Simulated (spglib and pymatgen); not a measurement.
Simulated powder pattern, Cu Kα, λ = 1.54184 Å (kinematic, ideal powder, no thermal factors, no anomalous dispersion; the 14 strongest lines at most, above 1 %, up to 2θ = 90°):

```csv
2θ (°),I/Imax (%)
9.06,15
18.17,19
24.92,14
29.12,100
39.67,36
42.21,10
43.55,36
47.55,10
53.24,19
60.36,11
65.60,12
71.14,16
77.33,10
79.96,6.3
```

To which candidate does the pattern belong?
A) Mg(InSe2)2, R-3m, hexagonal axes (No. 166), a = b = 4.0919 Å, c = 40.4819 Å, α = β = 90.00°, γ = 120.00°
B) Bi4(TeSe)3, Cm (No. 8), a = 21.1232 Å, b = 4.2847 Å, c = 7.4147 Å, α = γ = 90.00°, β = 96.77°
C) In(BiSe2)3, R3m, hexagonal axes (No. 160), a = b = 4.1566 Å, c = 58.5868 Å, α = β = 90.00°, γ = 120.00°
D) Bi4(TeSe)3, R3m, hexagonal axes (No. 160), a = b = 4.3049 Å, c = 62.0113 Å, α = β = 90.00°, γ = 120.00°

C, In(BiSe2)3, R3m, hexagonal axes (No. 160), a = b = 4.1566 Å, c = 58.5868 Å, α = β = 90.00°, γ = 120.00°

Other candidates: Bi4(TeSe)3, DFT-relaxed, Materials Project mp-1227438; Bi4(TeSe)3, DFT-relaxed, Materials Project mp-1227439; Mg(InSe2)2, DFT-relaxed, Materials Project mp-1222200.

Structure: Materials Project mp-1223998, relaxed with DFT. Worked out with spglib and pymatgen to 0.01 Å.
